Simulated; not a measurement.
# 2H-ScBr2 monolayer in a perpendicular field

Aim: how the 2H-ScBr2 monolayer screens a field along its normal, and what the field does to its bands. A positive field points along +c.

Calculated with an electronic-structure code; plane-wave DFT, PBE-D3(BJ), built-in PAW.

## Step 1: Starting point

The cell holds 3 atoms: 2 Br and 1 Sc. Its edges and angles: a = 3.737 Å, b = 3.737 Å, c = 38.378 Å, α = 90.0°, β = 90.0°, γ = 120.0°. Vacuum lies along c.

## Step 2: Relaxation

The starting cell is a guess, so the in-plane lattice and the atoms are relaxed first, with the slab cut off from its images along the normal.

Input file input.yaml:

```yaml
crystal:
  lattice:
    - [3.73692, 0.0, 0.0]
    - [-1.86846, 3.2362676519, 0.0]
    - [0.0, 0.0, 38.3782430418]
  atoms:
    - { symbol: Br, position: [0.3333333333, 0.6666666667, 0.452079059] }
    - { symbol: Sc, position: [0.0, 0.0, 0.5], spin: 1.0 }
    - { symbol: Br, position: [0.3333333333, 0.6666666667, 0.547920941] }
  periodic: [true, true, false]
magnetization:
  spin_polarized: true
kpoints:
  mp_grid: { grid: [12, 12, 1] }
hamiltonian:
  xc: pbe
  dispersion: d3bj
scf:
  occupations: { method: fermi_dirac, width: 0.05 }
  convergence: { dr2_threshold: 1.0e-09 }
relax:
  f_tol: 0.004
  max_steps: 90
  cell: {}
output:
  write_potential: true
  write_density: true
  volumetric_format: npy
```

Command:

```console
$ dft run input.yaml --threads 2 --pin off --max-ram 3072MiB --backend cpu --events-out ev --progress --plain --runs-dir out
```

Numbers of over 12 decimals in the logs are rounded to 6 here.

Log:

```text
Warning: relax.cell: scf.convergence.dr2_threshold = 1e-9 eV is looser than the 1.60346920021e-10 eV advised for a relaxation that steers and ends on the stress (1e-10 eV for each atom of the cell: 3, times the square of relax.cell.stress_2d_tol = 0.05 N/m over 13.7 Å (the atoms' height at the walk's start and 5 Å past either face), 3.655e-2 GPa, over a crystal's default 0.05). What an SCF threshold leaves in a stress goes as its square root, and in the free energy as the threshold itself, and one threshold admits the most on a small cell: [figures from the program's tests cut] Set scf.convergence.dr2_threshold to 1.60346920021e-10 eV or tighter. [rest of the remark cut]
Engine: dft, aarch64-unknown-linux-gnu
Pseudopotentials: kind: paw
Pseudopotential: Br, paw, valence charge 7, recommended cutoff 420 eV (normal), Br.paw
Pseudopotential: Sc, paw, valence charge 11, recommended cutoff 420 eV (normal), Sc.paw
Functional definition: PBE
  parameter kappa = 0.804
  parameter beta = 0.066725
  exchange = pbe_x(kappa = kappa, mu = beta*pi^2/3)
  correlation = pbe_c(beta = beta)
Crystal: 3 atoms, lattice volume = 464.134 Å³
Basis set: ecut = 420 eV, 9117 PW (Γ), exchange–correlation on 50×50×540 points (8 copies of the dense FFT grid, shifted against one another)
Bands: 17, of which v1, the nominal top of the filled ones, is band 13 counted from 1 (12 counted from 0)
Symmetry: 12 space group operations
Space group: P-6m2 (ITA 187), of the structure as read, at distance tolerance 7.7e-5 Å
Magnetic group: BNS 187.209 (UNI 1439), of the structure as read, at distance tolerance 7.7e-5 Å
k-points: 19 of 144 (time reversal used)
Non-local potential: Br, projectors of the file, l = 0: 2, l = 1: 2, l = 2: 2
Non-local potential: Sc, projectors of the file, l = 0: 3, l = 1: 2, l = 2: 3, l = 3: 1
PAW form: soft (Blöchl's): semilocal exchange-correlation on the pseudo side does not see the compensation charge
PAW one-centre angular grid: Br, 110 points (default); XC on 64 Gauss nodes
PAW one-centre angular grid: Sc, 590 points (default); XC on 64 Gauss nodes
Initial density: superposition of atomic densities (neutral atoms: chi_scale 0, normalization atom)
Starting moments: Σ|m| = 1 μB on 1 of 3 sites
Initial wavefunctions: pseudopotential atomic-orbital guess
Functional: x = pbe(κ = 0.804, μ = 0.219515), c = pbe(β = 0.066725)
iter 1 solved again at ethr=1.82e-3 eV; its pass at ethr=3.10e-3 eV (dr2=4.55e-1 eV) is discarded
SCF iter   1: F=—  HF=-7707.379991 eV  |F-HF|=—  |Δ(HF+E_count)|=         —  Δρ=5.94e-3 (↑5.94e-3 ↓4.50e-3)  dr2=4.58e-1  dr2_m=5.60e-2  M=0.910 μB ∫|m|=0.946 μB  β_m=0.30  ethr=1.82e-3  ⟨swp⟩=1.1  Hψ=6469  notcnv=0
Mixer restart at iter 1: flushing history
preconditioner: auto → LDOS  [metal: Δε(μ)=0.031 eV  Ē_g=6.241 eV  σ=0.050 eV  W_gap=0.16  n_scr=20 (ndim 8)  ℏωp=6.2 eV  f_vac=0.793  D(μ)=1.21/eV (n_scr^D=8)]
spin=Collinear: LDOS preconditioning applied to the charge; magnetization (m = ρ↑ − ρ↓) channel mixes plain (no charge-response kernel on spin).
SCF iter   2: F=—  HF=-7707.366264 eV  |F-HF|=—  |Δ(HF+E_count)|=   1.37e-2  Δρ=4.13e-3 (↑4.13e-3 ↓2.90e-3)  dr2=1.39e-1  dr2_m=2.86e-2  M=0.947 μB ∫|m|=0.980 μB  β_m=0.46  ethr=1.82e-3  ⟨swp⟩=2.1  Hψ=995  notcnv=0
SCF iter   3: F=—  HF=-7707.420187 eV  |F-HF|=—  |Δ(HF+E_count)|=         —  Δρ=1.47e-3 (↑1.47e-3 ↓1.16e-3)  dr2=1.27e-2  dr2_m=4.18e-3  M=0.978 μB ∫|m|=1.010 μB  β_m=0.46  ethr=5.56e-4  ⟨swp⟩=3.3  Hψ=1440  notcnv=0
SCF iter   4: F=—  HF=-7707.428432 eV  |F-HF|=—  |Δ(HF+E_count)|=   8.25e-3  Δρ=6.60e-4 (↑6.60e-4 ↓6.56e-4)  dr2=2.81e-3  dr2_m=1.03e-3  M=0.991 μB ∫|m|=1.026 μB  β_m=0.62  ethr=5.07e-5  ⟨swp⟩=2.6  Hψ=1472  notcnv=0
SCF iter   5: F=—  HF=-7707.432937 eV  |F-HF|=—  |Δ(HF+E_count)|=   4.50e-3  Δρ=1.68e-4 (↑1.68e-4 ↓1.44e-4)  dr2=5.58e-4  dr2_m=4.54e-5  M=0.996 μB ∫|m|=1.034 μB  β_m=0.61  ethr=1.13e-5  ⟨swp⟩=3.4  Hψ=1458  notcnv=0
SCF iter   6: F=—  HF=-7707.433190 eV  |F-HF|=—  |Δ(HF+E_count)|=   2.53e-4  Δρ=5.57e-5 (↑5.57e-5 ↓4.62e-5)  dr2=3.15e-5  dr2_m=4.27e-6  M=0.996 μB ∫|m|=1.036 μB  β_m=0.71  ethr=2.23e-6  ⟨swp⟩=2.4  Hψ=1043  notcnv=0
SCF iter   7: F=—  HF=-7707.433225 eV  |F-HF|=—  |Δ(HF+E_count)|=   3.46e-5  Δρ=1.44e-5 (↑1.44e-5 ↓9.86e-6)  dr2=1.62e-6  dr2_m=2.29e-7  M=0.997 μB ∫|m|=1.036 μB  β_m=0.68  ethr=1.26e-7  ⟨swp⟩=2.8  Hψ=1319  notcnv=0
SCF iter   8: F=—  HF=-7707.433225 eV  |F-HF|=—  |Δ(HF+E_count)|=   5.56e-7  Δρ=3.77e-6 (↑3.77e-6 ↓2.91e-6)  dr2=1.25e-7  dr2_m=1.61e-8  M=0.997 μB ∫|m|=1.036 μB  β_m=0.82  ethr=6.48e-9  ⟨swp⟩=2.7  Hψ=1240  notcnv=0
SCF iter   9: F=—  HF=-7707.433226 eV  |F-HF|=—  |Δ(HF+E_count)|=   3.67e-7  Δρ=8.34e-7 (↑8.34e-7 ↓6.61e-7)  dr2=8.75e-9  dr2_m=1.33e-9  M=0.997 μB ∫|m|=1.036 μB  β_m=0.82  ethr=4.99e-10  ⟨swp⟩=3.1  Hψ=1264  notcnv=0
SCF iter  10: F=—  HF=-7707.433226 eV  |F-HF|=—  |Δ(HF+E_count)|=   1.79e-8  Δρ=2.01e-7 (↑2.01e-7 ↓1.42e-7)  dr2=7.39e-11  dr2_m=1.01e-10  M=0.997 μB ∫|m|=1.036 μB  β_m=0.91  ethr=3.50e-11  ⟨swp⟩=3.0  Hψ=1302  notcnv=0
SCF iter  11: F=-7707.433226 eV  HF=-7707.433226 eV  |F-HF|=1.89e-10  |Δ(HF+E_count)|=   2.20e-9  Δρ=4.65e-8 (↑4.65e-8 ↓3.77e-8)  dr2=2.52e-11  dr2_m=3.87e-12  M=0.997 μB ∫|m|=1.036 μB  ethr=1.00e-12  ⟨swp⟩=7.1  Hψ=4412  notcnv=0
SCF 1 converged in 11 iterations: F = -7707.433226 eV  dr2 = 2.52e-11
  greatest PAW one-centre occupation: 0.998 electrons in one spin orbital (limit 2), on the Sc atom at site 1 (counted from 0), in its partial waves of l = 0
relax step   1: F+E_penalty+E_count = -7707.43322586 eV  Δ(F+E_penalty+E_count) = +0.000e0 eV  max|allowed force component| = 7.026e-1 eV/Å  Δτ_max = 0.0000 Å  P = -2.373 N/m  Ω = 464.134 Å³  fix = [c, alpha, beta]  reactions: c -0.000 N/m  (11 SCF iters, accepted)
Crystal: 3 atoms, lattice volume = 458.270 Å³
Basis set: ecut = 420 eV, 9009 PW (Γ), exchange–correlation on 50×50×540 points (8 copies of the dense FFT grid, shifted against one another)
Initial density: handed on by an earlier stage of this run
Starting moments: Σ|m| = 1 μB on 1 of 3 sites; this step starts from the density that it was given
Initial wavefunctions: those handed on with the density
iter 1 solved again at ethr=6.61e-4 eV; its pass at ethr=3.10e-3 eV (dr2=1.65e-1 eV) is discarded
SCF iter   1: F=—  HF=-7707.485550 eV  |F-HF|=—  |Δ(HF+E_count)|=         —  Δρ=2.01e-3 (↑1.69e-3 ↓2.01e-3)  dr2=1.70e-1  dr2_m=1.18e-3  M=0.921 μB ∫|m|=0.968 μB  β_m=0.30  ethr=6.61e-4  ⟨swp⟩=2.0  Hψ=6270  notcnv=0
[...]
SCF iter   7: F=—  HF=-7707.537779 eV  |F-HF|=—  |Δ(HF+E_count)|=   1.55e-7  Δρ=2.80e-6 (↑2.80e-6 ↓1.59e-6)  dr2=1.40e-7  dr2_m=6.94e-9  M=0.985 μB ∫|m|=1.025 μB  β_m=0.84  ethr=8.18e-9  ⟨swp⟩=2.7  Hψ=952  notcnv=0
SCF iter   8: F=—  HF=-7707.537779 eV  |F-HF|=—  |Δ(HF+E_count)|=   2.11e-8  Δρ=6.49e-7 (↑6.49e-7 ↓3.66e-7)  dr2=7.46e-9  dr2_m=5.78e-10  M=0.985 μB ∫|m|=1.025 μB  β_m=0.90  ethr=5.60e-10  ⟨swp⟩=2.9  Hψ=1197  notcnv=0
SCF iter   9: F=—  HF=-7707.537779 eV  |F-HF|=—  |Δ(HF+E_count)|=   4.28e-9  Δρ=1.11e-7 (↑1.11e-7 ↓9.15e-8)  dr2=2.15e-10  dr2_m=1.08e-11  M=0.985 μB ∫|m|=1.025 μB  β_m=0.90  ethr=2.99e-11  ⟨swp⟩=3.2  Hψ=1255  notcnv=0
SCF iter  10: F=-7707.537779 eV  HF=-7707.537779 eV  |F-HF|=1.82e-11  |Δ(HF+E_count)|=  2.57e-10  Δρ=3.10e-8 (↑3.10e-8 ↓2.34e-8)  dr2=4.35e-11  dr2_m=8.16e-13  M=0.985 μB ∫|m|=1.025 μB  ethr=1.00e-12  ⟨swp⟩=7.0  Hψ=4364  notcnv=0
SCF 3 converged in 10 iterations: F = -7707.537779 eV  dr2 = 4.35e-11
relax step   3: F+E_penalty+E_count = -7707.53777936 eV  Δ(F+E_penalty+E_count) = -6.088e-2 eV  max|allowed force component| = 5.068e-2 eV/Å  Δτ_max = 0.0960 Å  P = -0.715 N/m  Ω = 450.340 Å³  energy of the carried Pulay correction = +2.347e-4 eV  fix = [c, alpha, beta]  reactions: c -0.000 N/m  (10 SCF iters, accepted)
[...]
relax step   4: F+E_penalty+E_count = -7707.54234990 eV  Δ(F+E_penalty+E_count) = -4.571e-3 eV  max|allowed force component| = 1.993e-2 eV/Å  Δτ_max = 0.0024 Å  P = -0.255 N/m  Ω = 444.490 Å³  energy of the carried Pulay correction = +3.368e-4 eV  fix = [c, alpha, beta]  reactions: c -0.000 N/m  (8 SCF iters, accepted)
[...]
relax step   5: F+E_penalty+E_count = -7707.54301529 eV  Δ(F+E_penalty+E_count) = -6.654e-4 eV  max|allowed force component| = 5.655e-4 eV/Å  Δτ_max = 0.0008 Å  P = +0.010 N/m  Ω = 441.357 Å³  energy of the carried Pulay correction = +3.922e-4 eV  fix = [c, alpha, beta]  reactions: c +0.000 N/m  (7 SCF iters, accepted)
Initial wavefunctions: pseudopotential atomic-orbital guess (no wavefunctions were taken with the density)
iter 1 solved again at ethr=4.05e-7 eV; its pass at ethr=3.10e-3 eV (dr2=1.01e-4 eV) is discarded
SCF iter   1: F=—  HF=-7707.542557 eV  |F-HF|=—  |Δ(HF+E_count)|=         —  Δρ=1.12e-5 (↑1.02e-5 ↓1.12e-5)  dr2=3.11e-7  dr2_m=1.22e-8  M=0.985 μB ∫|m|=1.024 μB  β_m=0.65  ethr=4.05e-7  ⟨swp⟩=6.0  Hψ=8531  notcnv=0
preconditioner: auto → Resta (q_TF=auto, 1.691 Å⁻¹)  ε∞=2.0  [insulator: Δε(μ)=0.174 eV  Ē_g=6.260 eV  σ=0.050 eV  W_gap=0.69  n_scr=20 (ndim 8)  ℏωp=6.4 eV  f_vac=0.801  D(μ)=0.27/eV (n_scr^D=4)  ε∞_Penn≈2.0  vacuum switching on, ρ_ref=2.8e-3 e/Å³]
spin=Collinear: Resta preconditioning applied to the charge; magnetization (m = ρ↑ − ρ↓) channel mixes plain (no charge-response kernel on spin).
SCF iter   2: F=—  HF=-7707.542574 eV  |F-HF|=—  |Δ(HF+E_count)|=   1.72e-5  Δρ=4.15e-6 (↑3.83e-6 ↓4.15e-6)  dr2=6.48e-8  dr2_m=2.04e-9  M=0.985 μB ∫|m|=1.024 μB  β_m=0.57  ethr=1.24e-9  ⟨swp⟩=4.0  Hψ=1763  notcnv=0
SCF iter   3: F=—  HF=-7707.542574 eV  |F-HF|=—  |Δ(HF+E_count)|=   9.91e-8  Δρ=1.80e-6 (↑1.67e-6 ↓1.80e-6)  dr2=6.85e-9  dr2_m=4.96e-10  M=0.985 μB ∫|m|=1.024 μB  β_m=0.67  ethr=2.59e-10  ⟨swp⟩=2.9  Hψ=1224  notcnv=0
SCF iter   4: F=—  HF=-7707.542574 eV  |F-HF|=—  |Δ(HF+E_count)|=   2.49e-8  Δρ=1.72e-7 (↑1.59e-7 ↓1.72e-7)  dr2=4.73e-10  dr2_m=9.42e-12  M=0.985 μB ∫|m|=1.024 μB  β_m=0.73  ethr=2.74e-11  ⟨swp⟩=2.8  Hψ=1257  notcnv=0
SCF iter   5: F=-7707.542574 eV  HF=-7707.542574 eV  |F-HF|=3.17e-10  |Δ(HF+E_count)|=   1.38e-9  Δρ=8.02e-8 (↑8.02e-8 ↓7.87e-8)  dr2=3.67e-10  dr2_m=8.81e-13  M=0.985 μB ∫|m|=1.024 μB  ethr=1.89e-12  ⟨swp⟩=8.6  Hψ=4927  notcnv=0
SCF 6 converged in 5 iterations: F = -7707.542574 eV  dr2 = 3.67e-10
relax step   6: F+E_penalty+E_count = -7707.54257400 eV  Δ(F+E_penalty+E_count) = +4.413e-4 eV  max|allowed force component| = 5.948e-4 eV/Å  Δτ_max = 0.0000 Å  P = +0.012 N/m  Ω = 441.357 Å³  fix = [c, alpha, beta]  reactions: c +0.000 N/m  stress off target by 1.22e-2 N/m on what of the cell is left free  SCF on the basis re-selected at this cell (its energy is not comparable with the rows above)  (5 SCF iters)
basis re-selected at this cell: Δ(F+E_penalty+E_count) = +4.413e-4 eV, ΔP = +0.002 N/m vs the last step (what re-selecting the basis moved, of the pressure what is left beyond the Pulay correction that the steps carried, after the strain that the cell walked since its last selection, with what the two solves' SCF thresholds leave and, on support functions, any second-order correction that the steps lacked; it is no m [...]
WARN: The output density's exchange-correlation potential varies sharply where the density is thin. Do not read a vacuum level from v_tot or v_xc, or from such a field of the output density. On a cell that repeats whose density bears no net charge and no dipole along the vacuum's axis use v_es (v_loc + v_h of the components); under efield.dipole_correction with no amplitude use v_es + v_field, which holds any externa [...]
SCF converged after 5 iterations
Magnetization: 0.9854 μB (12.9927 up, 12.0073 down)
Absolute magnetization: 1.0250 μB (∫|ρ↑−ρ↓|, with the PAW one-centre terms)
Spin contamination: 0.0035 ħ² per cell (⟨S²⟩ above its minimum at these occupations)
Per-site moments (μB) at R_I (Å): [(0.00621884, 1.130102), (0.540738, 1.130102), (0.00621884, 1.130102)]
Free energy (F): -7707.542574 eV
Harris-Foulkes:  -7707.542574 eV  (|F-HF|=3.17e-10)
Internal energy: -7707.539764 eV  (E = F + TS)
E sigma→0 (E₀):  -7707.541169 eV
Entropy (-TS):   -0.002810 eV (-0.937 meV/atom)
Fermi energy:    -3.873705 eV
--- Per-component energies (eV) ---
  E_band       = -496.824156
  E_kinetic    = 530.508000
  E_local      = -40453.849832  (includes V_loc(G=0)·N_el)
  E_nonlocal   = 223.932581
  E_hartree    = 19840.272813
  E_xc         = -634.697492
  E_vxc        = -338.170575  (∫ρ·V_xc dr)
  E_paw        = -5449.159275  (= ΣΔE_a)
  E_vpaw       = -139.788344  (= ΣTr[D̂ρ^β])
  E_aug_tail   = 0.000010  (compensation charges beyond the density's cutoff)
  E_ewald      = 18236.148822
  E_disp       = -0.695391  (pairwise vdW)
  E_smearing   = -0.002810  (= −TS)
  E_closure    = 0.000000  (closes the sum)
  Σ components = -7707.542574   (vs F -7707.542574, Δ=0.00e0)
--- Forces (eV/Å), atoms counted from 1 ---
  atom   1  Br     0.00000000    -0.00000000    -0.00059478
  atom   2  Sc     0.00000000    -0.00000000    -0.00000000
  atom   3  Br    -0.00000000    -0.00000000     0.00059478
  max |Σ_I F_I| component: 6.48e-17 eV/Å
--- 2D stress c σ (N/m, compression-positive) ---
        0.012197       0.000000       0.000000
        0.000000       0.012197       0.000000
        0.000000       0.000000       0.000000
  P = ½ c Tr σ = 0.0122 N/m
--- Band table (eV; the first three rows and the last of 38) ---
  k-point 0 ↑: bands = [... 9 lower, -7.5531, -7.1917, -7.1917, -3.9453, -2.8659, -2.8659, -2.3939, -2.3939]
  k-point 1 ↑: bands = [... 9 lower, -7.5668, -7.4026, -7.2682, -3.9899, -2.8990, -2.8430, -2.4378, -2.3190]
  k-point 2 ↑: bands = [... 9 lower, -7.8509, -7.6067, -7.4629, -4.1544, -2.8895, -2.7613, -2.4398, -2.1355]
  k-point 18 ↓: bands = [... 9 lower, -9.1634, -8.9208, -7.8984, -2.9606, -1.8487, -1.6888, -1.2998, -1.1996]
  the weakly bound empty levels are not read free of the cell's end (no_gap_told)
--- Relaxed structure (5 steps of the walk, 5 accepted, 1 SCFs on fresh bases) ---
  F+E_penalty+E_count = -7707.54257400 eV   max|allowed force component| = 5.948e-4 eV/Å   (the final SCF, on the basis selected at the relaxed cell)
  cell:  # Å, volume = 441.3572 Å³
    - [3.644074, 0.0, 0.0]
    - [-1.822037, 3.155861, 0.0]
    - [0.0, 0.0, 38.3782430418]
  atoms:
    - { symbol: Br, position: [0.333333, 0.666667, 0.454277] }
    - { symbol: Sc, position: [0, -2.878355989888597e-17, 0.5] }
    - { symbol: Br, position: [0.333333, 0.666667, 0.545723] }
```

Wall time 2.8 min (2 threads of Arm Neoverse N1, shared host); peak memory 0.76 GiB.

Relaxation path:

| step | energy less that of the first step (eV) | largest force component (eV/Å) | volume (Å³) |
| --- | --- | --- | --- |
| 1 | 0.0000 | 0.7026 | 464.13 |
| 2 | -0.0437 | 0.6334 | 458.27 |
| 3 | -0.1046 | 0.0507 | 450.34 |
| 4 | -0.1091 | 0.0199 | 444.49 |
| 5 | -0.1098 | 0.0006 | 441.36 |
| 6* | -0.1093 | 0.0006 | 441.36 |

Relaxation steps marked * repeat the geometry before them on a plane-wave basis chosen anew for their cell, so energy and pressure can jump there.

Forces are held to the 12 operations that the run works with; a distortion that breaks them can't arise in this run.

| cell as run | before | after | change |
| --- | --- | --- | --- |
| a (Å) | 3.737 | 3.644 | -2.5 % |
| b (Å) | 3.737 | 3.644 | -2.5 % |

The atoms that moved most (Å, along periodic axes as changes of fractional coordinates times the final cell, across vacuum about the mean position):

| atom | dx | dy | dz | length |
| --- | --- | --- | --- | --- |
| Br1 | 0.000 | 0.000 | 0.084 | 0.084 |
| Br3 | 0.000 | 0.000 | -0.084 | 0.084 |

The relaxed structure:

```xyz
3
Lattice="3.6441 0.0000 0.0000 -1.8220 3.1559 0.0000 0.0000 0.0000 38.3782" Properties=species:S:1:pos:R:3
Br    0.0000    2.1039   17.4344
Sc    0.0000    0.0000   19.1891
Br    0.0000    2.1039   20.9439
```

This step gave:

```
energy at zero smearing : -7707.5412 eV
total moment            : 0.9854 μB
site moments            : 0.006219, 0.5407, 0.006219 μB
```

Site moment by atom:

| atom | site moment (μB) |
| --- | --- |
| Br1 | 0.006 |
| Sc2 | 0.541 |
| Br3 | 0.006 |

The lattice constant a goes from 3.737 to 3.644 Å.

[end of part 1 of 2]

[Logs are printed without paths, hosts, clocks, repeated set-up lines and the standing remarks that a program may print on its own settings, such as how far it seeks lower states.]

[Hosts, paths, dates, database ids (printed as entryN), source tags and the programs' standing remarks are cut or masked in the printed files.]

[Maps of the electrostatic potential energy from the program leave out the sawtooth potential of an applied field or a dipole correction, so their vacuum need not be flat; planar profiles and work functions include it.]
